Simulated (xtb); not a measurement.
(1-fluorocyclopropyl)methanol (C₄H₇FO), SMILES OCC1(F)CC1. All values are semi-empirical tight-binding results from xtb (GFN2-xTB unless named), good for trends rather than for accurate numbers. Geometry: GFN2-xTB. Other conformers were not sampled.

Optimised geometry:

Bonded distances (Å): O1–C2 1.406, O1–H7 0.965, C2–C3 1.512, C2–H8 1.101, C2–H9 1.091, C3–F4 1.381, C3–C5 1.494, C3–C6 1.494, C5–C6 1.505, C5–H10 1.079, C5–H11 1.078, C6–H12 1.078, C6–H13 1.079. Angles (°): C2–O1–H7 108.5, O1–C2–C3 112.5, O1–C2–H8 110.7, O1–C2–H9 106.2, C3–C2–H8 108.8, C3–C2–H9 109.6, H8–C2–H9 108.9, C2–C3–F4 110.5, C2–C3–C5 123.1, C2–C3–C6 122.6, F4–C3–C5 116.1, F4–C3–C6 116.0, C5–C3–C6 60.5, C3–C5–C6 59.7, C3–C5–H10 117.2, C3–C5–H11 118.1, C6–C5–H10 117.7, C6–C5–H11 119.2, H10–C5–H11 114.3, C3–C6–C5 59.7, C3–C6–H12 117.6, C3–C6–H13 117.5, C5–C6–H12 119.1, C5–C6–H13 117.8, H12–C6–H13 114.4.

Computed properties:
```json
{
 "orbital_gap": "9.26 eV",
 "dipole_moment": "1.49 D",
 "zero_point_energy": "65.1 kcal/mol",
 "G − E(el) at 298.15 K (modified RRHO)": "46.2 kcal/mol",
 "static polarisability (D4 model)": "51.6 bohr³",
 "solvation energy, GFN2-xTB/ALPB(water)": "-5.5 kcal/mol",
 "solvation energy, GFN2-xTB/ALPB(chcl3)": "-6.2 kcal/mol"
}
```

Problem. Give the IR lines (harmonic; lines under 4 % of the strongest left out, lines within 3 cm⁻¹ merged). (The exact figures need the calculation; the answer reports its results.)

Solution. ν (cm⁻¹): 61 (w), 300 (m), 323 (w), 396 (vs), 406 (s), 542 (w), 745 (m), 897 (m), 905 (w), 933 (w), 1009 (m), 1043 (m), 1067 (w), 1072 (vs), 1090 (m), 1150 (m), 1234 (s), 1301 (m), 1337 (s), 1379 (w), 1477 (m), 2876 (s), 3000 (m), 3099 (w), 3102 (m), 3125 (m), 3534 (m) (against the strongest line: vs over 80 %, s over 45 %, m over 15 %, w over 4 %, vw less)

Computed atomic charges and the Wiberg bond orders between heavy atoms:
charges (e) O1 -0.43, C2 0.07, C3 0.16, F4 -0.26, C5 -0.08, C6 -0.08, H7 0.30, H8 0.04, H9 0.06, H10 0.06, H11 0.05, H12 0.05, H13 0.06. Bond orders O1–C2 1.01, C2–C3 0.98, C3–F4 0.91, C3–C5 0.96, C3–C6 0.96, C5–C6 0.97.
